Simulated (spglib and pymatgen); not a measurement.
Space group Fm-3m (No. 225); a = 11.238 Å, b = 11.238 Å, c = 11.238 Å, α = 90.00°, β = 90.00°, γ = 90.00°

```json
[
 {"atom": "K", "site": "4b", "symmetry": "m-3m", "x": "0.5000", "y": "0.5000", "z": "0.5000"},
 {"atom": "Cs", "site": "8c", "symmetry": "-43m", "x": "0.2500", "y": "0.2500", "z": "0.2500"},
 {"atom": "Lu", "site": "4a", "symmetry": "m-3m", "x": "0.0000", "y": "0.0000", "z": "0.0000"},
 {"atom": "Cl", "site": "24e", "symmetry": "4m.m", "x": "0.0000", "y": "0.0000", "z": "0.2301"}
]
```

**Question.** Decompose the zone-centre vibrations into irreducible representations and say which are IR or Raman active.

**Answer.** Point group m-3m, 10 atoms in the primitive cell, 30 modes. Γ = A1g + Eg + T1g + 2T2g + 5T1u + T2u. Acoustic: T1u. IR active: 4T1u. Raman active: A1g + Eg + 2T2g. Silent: T1g + T2u. (Labels as in phonopy's character tables, standard setting.)

**Question.** State what symmetry allows for the dielectric, piezoelectric and elastic tensors.

**Answer.** 
| Quantity | Value |
|---|---|
| Point group | m-3m |
| Centre of inversion | yes |
| Chiral (Sohncke) group | no |
| Spontaneous polarisation | forbidden |
| Dielectric tensor | 1 independent; non-zero ε11, ε22, ε33 |
| Piezoelectric tensor | all zero |
| Elastic tensor | 3 independent; non-zero C11, C12, C13, C22, C23, C33, C44, C55, C66 |

(Cartesian frame: a along x, b in the xy plane; Voigt indices.)

The structure is the DFT-relaxed one (GGA, GGA+U or r2SCAN) of Materials Project entry mp-1112760. Analysis: spglib and pymatgen, 0.01 Å.
